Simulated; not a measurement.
AlF, closed-shell singlet (the spin of the measured ground state), most abundant isotopes (18.9984 and 26.9815 u). Constants from fifth-degree fits in 1/R to seven points on the lowest solution found; no spin–orbit coupling, no relativity up to Kr; ω_e x_e and α_e move by some per cent with the fit.

Cores are frozen in the correlated methods.

Run with an electronic-structure code (Gaussian orbitals). Values without a source in brackets are computed.

Total energies (hartree; each atom in its lowest state at that level) and vibrational constants (cm⁻¹):

| level | E(AlF) at r_e | E(F) | E(Al) | ω_e | ω_e x_e |
|---|---|---|---|---|---|
| PBE/def2-TZVPP | -342.155816 | -99.669123 | -242.227635 | 747 | 4.4 |
| B3LYP/def2-TZVPP | -342.411226 | -99.770147 | -242.387606 | 771 | 4.5 |
| wB97M-V/def2-TZVPP | -342.353592 | -99.745271 | -242.347410 | 775 | 4.5 |
| CCSD(T)/def2-QZVPP | -341.842132 | -99.651180 | -241.934219 | 800 | 4.6 |

Task: Work out D_e and D₀ in eV.

Result: 
D_e = E(F) + E(Al) − E(molecule), times 27.2114 eV; D₀ = D_e − (ω_e/2 − ω_e x_e/4)/8065.54.
- PBE/def2-TZVPP: D_e = 7.049, zero point 0.046, D₀ = 7.003 eV
- B3LYP/def2-TZVPP: D_e = 6.897, zero point 0.048, D₀ = 6.850 eV
- wB97M-V/def2-TZVPP: D_e = 7.100, zero point 0.048, D₀ = 7.052 eV
- CCSD(T)/def2-QZVPP: D_e = 6.986, zero point 0.049, D₀ = 6.937 eV
No counterpoise correction is made.

The program is a quantum-chemistry and plane-wave code.
